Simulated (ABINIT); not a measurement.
ABINIT 10.0.3, DFT, PBE, plane waves, JTH v2.0 PBE PAW: CsHO (from the phase in space group 36, mp-625136) (H2O2Cs2), 6 atoms. Basis and mesh were picked for this test and aren't claimed converged.

| Quantity | Value |
|---|---|
| cell | 6.09, 6.09, 4.50 Å; 90, 90, 138.4° |
| task | scf |
| ecut | 25 Ha |
| pawecutdg | 50 Ha |
| nband | 24 |
| k mesh (ngkpt) | 4×4×4 |
| shiftk | 0×0×0 |
| nstep | 100 |
| tolvrs | 1e-09 |
| occopt | 1 |
| prtwf | 0 |
| prtden | 0 |
| paral_kgb | 1 |
| ranks over k-points and spins (np_spkpt) | 2 |
| ranks over bands (npband) | 1 |
| ranks over FFT planes (npfft) | 1 |
| bands a rank in one block (bandpp) | 24 |
| wfoptalg | 114 |
| nline | 4 (default) |
| dielng | 1.07748 (default) |
| kptopt | 1 (default) |
| k-points after symmetry | 21 |
| bands | 24 |
| symmetry operations | 4 |

Settings of this run: diemac = 12, iscf = 12, iprcel = 0; 2 ranks.

| iteration | deltaE (Ha) | residm | nres2 |
|---|---|---|---|
| 1 | -7.470E+01 | 4.014E-04 | 9.527E+01 |
| 2 | 1.381E-01 | 2.016E-04 | 7.669E+01 |
| 3 | 1.949E-02 | 5.214E-04 | 3.071E+01 |
| 4 | 2.053E-02 | 1.189E-04 | 2.481E+01 |
| 5 | 4.723E-03 | 5.984E-06 | 1.479E+01 |
| 6 | 6.561E-03 | 3.753E-05 | 1.104E+01 |
| 7 | 2.398E-03 | 1.630E-05 | 7.380E+00 |
| 8 | 2.769E-03 | 5.121E-06 | 5.357E+00 |
| 9 | 1.296E-03 | 5.206E-06 | 3.715E+00 |
| 10 | 1.281E-03 | 4.442E-06 | 2.671E+00 |
| 11 | 6.897E-04 | 1.936E-06 | 1.877E+00 |
| 12 | 6.154E-04 | 1.987E-06 | 1.344E+00 |
| 13 | 3.614E-04 | 1.177E-06 | 9.505E-01 |
| 14 | 3.017E-04 | 9.464E-07 | 6.793E-01 |
| … | … | … | … |
| 38 | 9.010E-08 | 4.604E-10 | 1.960E-04 |
| 39 | 4.998E-08 | 3.481E-10 | 1.396E-04 |
| 40 | 4.754E-08 | 2.685E-10 | 9.939E-05 |
| 41 | 2.379E-08 | 2.017E-10 | 7.078E-05 |
| 42 | 2.542E-08 | 1.543E-10 | 5.041E-05 |
| 43 | 1.096E-08 | 1.153E-10 | 3.590E-05 |
| 44 | 1.383E-08 | 8.759E-11 | 2.557E-05 |
| 45 | 4.767E-09 | 6.522E-11 | 1.821E-05 |
| … | … | … | … |
| 67 | -6.189E-11 | 9.363E-14 | 1.040E-08 |
| 68 | 5.900E-11 | 6.917E-14 | 7.406E-09 |
| 69 | -4.384E-11 | 5.109E-14 | 5.274E-09 |
| 70 | 4.012E-11 | 3.772E-14 | 3.756E-09 |
| 71 | -3.244E-11 | 2.785E-14 | 2.675E-09 |
| 72 | 2.754E-11 | 2.056E-14 | 1.906E-09 |
| 73 | -2.234E-11 | 1.517E-14 | 1.357E-09 |
| 74 | 2.181E-11 | 1.120E-14 | 9.666E-10 |

It converged after 74 SCF iterations.

The cycle is slow. Which setting should be changed?

This is not unique; one that fits is iscf = 13 (21 SCF iterations), all else kept. With more settings changed, the fewest of all runs of this system: iscf = 17 (default), diemix = 0.7 (default), npulayit = 7 (default) (11). The first change moves the result by: energy under 0.001 meV/atom, forces (largest component) 0.017 meV/Å, pressure under 0.001 GPa. Counts are of single runs.
